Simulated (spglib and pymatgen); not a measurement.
Space group I4mm (No. 107); a = 4.254 Å, b = 4.254 Å, c = 10.156 Å, α = 90.00°, β = 90.00°, γ = 90.00°

```
atom  site  symmetry       x       y       z
----  ----  --------  ------  ------  ------
Ce      2a       4mm  0.0000  0.0000  0.9990
Si      2a       4mm  0.0000  0.0000  0.3760
Ge      2a       4mm  0.0000  0.0000  0.6133
Pd      4b      2mm.  0.0000  0.5000  0.2558
```

In the conventional cell, repeated periodically, the Pd atom at (0.0000, 0.5000, 0.2558) of the first cell is replaced by Sc; no atom relaxes.

Problem. What space group results, and how do the sites split?

Solution. Orthorhombic, point group mm2 (order 4, from 8), Pearson symbol oP10. Geometry alone; nothing is said of energy. Sites in one of the equivalent settings:

Space group Pmm2 (No. 25); a = b = 4.2538 Å, c = 10.1562 Å, α = β = γ = 90.00°

| atom | site | symmetry | x | y | z |
|---|---|---|---|---|---|
| Ce | 1d | mm2 | 0.5000 | 0.5000 | 0.4990 |
| Si | 1a | mm2 | 0.0000 | 0.0000 | 0.3760 |
| Ge | 1d | mm2 | 0.5000 | 0.5000 | 0.1133 |
| Sc | 1b | mm2 | 0.0000 | 0.5000 | 0.2558 |
| Pd | 1c | mm2 | 0.5000 | 0.0000 | 0.2558 |
| Ce | 1a | mm2 | 0.0000 | 0.0000 | 0.9990 |
| Si | 1d | mm2 | 0.5000 | 0.5000 | 0.8760 |
| Ge | 1a | mm2 | 0.0000 | 0.0000 | 0.6133 |
| Pd | 1c | mm2 | 0.5000 | 0.0000 | 0.7558 |
| Pd | 1b | mm2 | 0.0000 | 0.5000 | 0.7558 |

The structure is the DFT-relaxed one (GGA, GGA+U or r2SCAN) of Materials Project entry mp-1226545. Worked out with spglib and pymatgen to 0.01 Å.
